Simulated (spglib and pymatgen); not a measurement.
Ba2EuTaO6 structure problem

```cif
data_Ba4Eu2O12Ta2
_chemical_formula_sum 'Ba4 Eu2 Ta2 O12'
_space_group_name_H-M_alt 'I4/m'
_space_group_IT_number 87
_space_group_name_Hall '-I 4'
_cell_length_a 6.08779
_cell_length_b 6.08779
_cell_length_c 8.65244
_cell_angle_alpha 90.000
_cell_angle_beta 90.000
_cell_angle_gamma 90.000
loop_
_atom_site_label
_atom_site_type_symbol
_atom_site_symmetry_multiplicity
_atom_site_Wyckoff_symbol
_atom_site_fract_x
_atom_site_fract_y
_atom_site_fract_z
_atom_site_occupancy
Ba1 Ba 4 d 0.00000 0.50000 0.25000 1
Eu1 Eu 2 a 0.00000 0.00000 0.00000 1
Ta1 Ta 2 b 0.00000 0.00000 0.50000 1
O1 O 8 h 0.28448 0.24919 0.00000 1
O2 O 4 e 0.00000 0.00000 0.26785 1
```

Question: List the strongest reflections for Cu Kα1 radiation (λ = 1.54056 Å).

Answer: Simulated powder pattern, Cu Kα1, λ = 1.54056 Å (kinematic, ideal powder, no thermal factors, no anomalous dispersion; the 30 strongest lines at most, above 1 %, up to 2θ = 90°):

| 2θ (°) | I/Imax (%) | hkl |
|---|---|---|
| 17.80 | 1.6 | (101) |
| 20.51 | 2.0 | (002) |
| 20.62 | 4.0 | (110) |
| 29.24 | 100 | (112) |
| 29.32 | 50 | (200) |
| 41.72 | 14 | (004) |
| 41.94 | 28 | (220) |
| 51.81 | 21 | (204) |
| 51.95 | 42 | (132)+(312) |
| 60.64 | 18 | (224) |
| 60.81 | 8.9 | (400) |
| 68.57 | 9.3 | (116) |
| 68.88 | 9.1 | (332) |
| 68.92 | 9.4 | (420)+(240) |
| 76.46 | 8.9 | (404) |
| 83.73 | 11 | (136)+(316) |
| 83.91 | 11 | (424)+(244) |
| 84.02 | 11 | (512)+(152) |

Coordinates from mp-21348 of the Materials Project (computed, not measured). By spglib and pymatgen, symprec 0.01 Å.
